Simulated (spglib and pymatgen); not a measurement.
Space group Pnma (No. 62); a = 6.956 Å, b = 4.315 Å, c = 7.029 Å, α = β = γ = 90.00°

| atom | site | symmetry | x | y | z |
|---|---|---|---|---|---|
| Ho | 4c | .m. | 0.0150 | 0.7500 | 0.1871 |
| Si | 4c | .m. | 0.3046 | 0.2500 | 0.1067 |
| Ru | 4c | .m. | 0.1525 | 0.2500 | 0.4331 |

Problem. How many optical modes are there at Γ, of which symmetry, and which show in IR and Raman spectra?

Solution. Point group mmm, 12 atoms in the primitive cell, 36 modes. Γ = 6Ag + 3B1g + 6B2g + 3B3g + 3Au + 6B1u + 3B2u + 6B3u. Acoustic: B1u + B2u + B3u. IR active: 5B1u + 2B2u + 5B3u. Raman active: 6Ag + 3B1g + 6B2g + 3B3g. Silent: 3Au. (Labels as in phonopy's character tables, standard setting.)

Structure: Materials Project mp-22497, relaxed with DFT. Analysis: spglib and pymatgen, 0.01 Å.
